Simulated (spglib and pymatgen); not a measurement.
Bi$_{2}$O$_{3}$: one structure

Space group P-3m1 (No. 164); a = b = 3.854 Å, c = 5.927 Å, α = β = 90.00°, γ = 120.00°

```
atom  site  symmetry       x       y       z
----  ----  --------  ------  ------  ------
Bi      2d       3m.  0.3333  0.6667  0.2435
O       2d       3m.  0.6667  0.3333  0.3685
O       1a      -3m.  0.0000  0.0000  0.0000
```

Q: Which lines does a powder of this crystal give with Ag Kα radiation (λ = 0.560885 Å)?

A: Simulated powder pattern, Ag Kα, λ = 0.560885 Å (kinematic, ideal powder, no thermal factors, no anomalous dispersion; the 30 strongest lines at most, above 1 %, up to 2θ = 30°):

```json
[
 {"2θ (°)": "9.64", "d (Å)": "3.337", "I/Imax (%)": "26", "hkl": "(1 0 -1 0)"},
 {"2θ (°)": "10.86", "d (Å)": "2.964", "I/Imax (%)": "24", "hkl": "(0002)"},
 {"2θ (°)": "11.07", "d (Å)": "2.908", "I/Imax (%)": "100", "hkl": "(0 1 -1 1)+(1 0 -1 1)"},
 {"2θ (°)": "14.54", "d (Å)": "2.216", "I/Imax (%)": "24", "hkl": "(0 1 -1 2)+(1 0 -1 2)"},
 {"2θ (°)": "16.74", "d (Å)": "1.927", "I/Imax (%)": "33", "hkl": "(1 1 -2 0)"},
 {"2θ (°)": "18.99", "d (Å)": "1.700", "I/Imax (%)": "31", "hkl": "(1 0 -1 3)+(0 1 -1 3)"},
 {"2θ (°)": "19.35", "d (Å)": "1.669", "I/Imax (%)": "4.5", "hkl": "(2 0 -2 0)"},
 {"2θ (°)": "20.00", "d (Å)": "1.615", "I/Imax (%)": "31", "hkl": "(1 1 -2 2)"},
 {"2θ (°)": "20.11", "d (Å)": "1.606", "I/Imax (%)": "22", "hkl": "(2 0 -2 1)+(0 2 -2 1)"},
 {"2θ (°)": "21.82", "d (Å)": "1.482", "I/Imax (%)": "3.9", "hkl": "(0004)"},
 {"2θ (°)": "22.24", "d (Å)": "1.454", "I/Imax (%)": "7.2", "hkl": "(2 0 -2 2)+(0 2 -2 2)"},
 {"2θ (°)": "23.90", "d (Å)": "1.354", "I/Imax (%)": "4.2", "hkl": "(0 1 -1 4)+(1 0 -1 4)"},
 {"2θ (°)": "25.42", "d (Å)": "1.275", "I/Imax (%)": "13", "hkl": "(0 2 -2 3)+(2 0 -2 3)"},
 {"2θ (°)": "25.69", "d (Å)": "1.261", "I/Imax (%)": "4.0", "hkl": "(2 1 -3 0)"},
 {"2θ (°)": "26.28", "d (Å)": "1.234", "I/Imax (%)": "21", "hkl": "(1 2 -3 1)+(2 1 -3 1)"},
 {"2θ (°)": "27.63", "d (Å)": "1.175", "I/Imax (%)": "12", "hkl": "(1 1 -2 4)"},
 {"2θ (°)": "27.97", "d (Å)": "1.161", "I/Imax (%)": "7.1", "hkl": "(1 2 -3 2)+(2 1 -3 2)"},
 {"2θ (°)": "29.08", "d (Å)": "1.117", "I/Imax (%)": "8.6", "hkl": "(1 0 -1 5)+(0 1 -1 5)"},
 {"2θ (°)": "29.20", "d (Å)": "1.112", "I/Imax (%)": "6.2", "hkl": "(3 0 -3 0)"},
 {"2θ (°)": "29.32", "d (Å)": "1.108", "I/Imax (%)": "2.3", "hkl": "(2 0 -2 4)+(0 2 -2 4)"}
]
```

Coordinates from mp-1017552 of the Materials Project (computed, not measured). By spglib and pymatgen, symprec 0.01 Å.
